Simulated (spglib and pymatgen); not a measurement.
Simulated powder pattern, Cu Kα1, λ = 1.54056 Å (kinematic, ideal powder, no thermal factors, no anomalous dispersion; the 14 strongest lines at most, above 1 %, up to 2θ = 90°):

```json
[
 {"2θ (°)": "25.25", "I/Imax (%)": "69"},
 {"2θ (°)": "26.03", "I/Imax (%)": "45"},
 {"2θ (°)": "26.33", "I/Imax (%)": "55"},
 {"2θ (°)": "26.73", "I/Imax (%)": "100"},
 {"2θ (°)": "30.42", "I/Imax (%)": "33"},
 {"2θ (°)": "39.72", "I/Imax (%)": "26"},
 {"2θ (°)": "40.78", "I/Imax (%)": "26"},
 {"2θ (°)": "41.18", "I/Imax (%)": "41"},
 {"2θ (°)": "45.84", "I/Imax (%)": "20"},
 {"2θ (°)": "46.59", "I/Imax (%)": "15"},
 {"2θ (°)": "47.48", "I/Imax (%)": "15"},
 {"2θ (°)": "48.81", "I/Imax (%)": "29"},
 {"2θ (°)": "50.05", "I/Imax (%)": "21"},
 {"2θ (°)": "51.84", "I/Imax (%)": "26"}
]
```

### Question
Which structure gives this pattern?
A) YOF, P4/nmm, origin choice 1 (No. 129), a = b = 3.8323 Å, c = 5.4467 Å, α = β = γ = 90.00°
B) BaY2F8, C2/m (No. 12), a = 6.9797 Å, b = 10.5126 Å, c = 4.2655 Å, α = γ = 90.00°, β = 99.75°
C) YSF, P4/nmm, origin choice 1 (No. 129), a = b = 3.7730 Å, c = 6.8267 Å, α = β = γ = 90.00°
D) BaYF5, C2/c (No. 15), a = 4.4262 Å, b = 16.1896 Å, c = 5.8779 Å, α = γ = 90.00°, β = 92.59°

### Answer
D, BaYF5, C2/c (No. 15), a = 4.4262 Å, b = 16.1896 Å, c = 5.8779 Å, α = γ = 90.00°, β = 92.59°

Other candidates: YOF, DFT-relaxed, Materials Project mp-10219; YSF, DFT-relaxed, Materials Project mp-10086; BaY2F8, DFT-relaxed, Materials Project mp-768240.

Structure: Materials Project mp-752675, relaxed with DFT. Analysis: spglib and pymatgen, 0.01 Å.
